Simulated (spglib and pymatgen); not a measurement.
```xyz
40
Lattice="14.3809 0.0000 0.0000 0.0000 16.1385 0.0000 0.0000 0.0000 3.8780" Properties=species:S:1:pos:R:3 pbc="T T T"
Yb    14.2888    12.6235     0.9819
Yb     0.0920     3.5150     0.9819
Yb     7.0984    11.5842     2.8961
Yb     7.2825     4.5543     2.8961
Yb     3.3637    10.0268     0.9121
Yb    11.0172     6.1116     0.9121
Yb    10.5541    14.1809     2.9659
Yb     3.8267     1.9576     2.9659
Yb     4.6623    14.0776     2.9267
Yb     9.7186     2.0609     2.9267
Yb    11.8527    10.1301     0.9513
Yb     2.5282     6.0083     0.9513
In     0.0000     8.0692     2.9256
In     7.1904     0.0000     0.9524
In     7.1904     8.0692     1.0967
In     0.0000     0.0000     2.7813
S      5.7538     9.0876     3.0248
S      8.6271     7.0509     3.0248
S     12.9442    15.1201     0.8532
S      1.4366     1.0183     0.8532
S      4.5228     0.0097     1.0160
S      9.8581    16.1288     1.0160
S     11.7132     8.0595     2.8620
S      2.6677     8.0789     2.8620
S      1.8997    13.9178     3.1896
S     12.4812     2.2207     3.1896
S      9.0901    10.2899     0.6883
S      5.2907     5.8486     0.6883
S      1.9026    11.8585     2.8903
S     12.4783     4.2799     2.8903
S      9.0930    12.3491     0.9877
S      5.2878     3.7893     0.9877
S      5.1915    12.1603     0.9738
S      9.1894     3.9781     0.9738
S     12.3819    12.0474     2.9042
S      1.9989     4.0911     2.9042
S      0.2718     9.8170     0.9691
S     14.1091     6.3214     0.9691
S      7.4622    14.3907     2.9089
S      6.9186     1.7478     2.9089
```

Problem. Reduce this cell to its standard setting and name the space group.

Solution. Orthorhombic, point group 222, Pearson symbol oP40; the primitive cell holds 40 atoms. Sites, in one of the equivalent choices of origin:

Space group P2₁2₁2 (No. 18); a = 14.381 Å, b = 16.138 Å, c = 3.878 Å, α = 90.00°, β = 90.00°, γ = 90.00°

```csv
atom,site,symmetry,x,y,z
Yb,4c,1,0.0064,0.2178,0.2532
Yb,4c,1,0.2339,0.6213,0.2352
Yb,4c,1,0.1758,0.3723,0.2453
In,2b,..2,0.5000,0.0000,0.2456
In,2a,..2,0.0000,0.0000,0.7172
S,4c,1,0.0999,0.0631,0.2200
S,4c,1,0.3145,0.0006,0.2620
S,4c,1,0.3679,0.3624,0.1775
S,4c,1,0.3677,0.2348,0.2547
S,4c,1,0.6390,0.2465,0.2511
S,4c,1,0.0189,0.6083,0.2499
```

Structure: Materials Project mp-1204068, relaxed with DFT. Analysis: spglib and pymatgen, 0.01 Å.
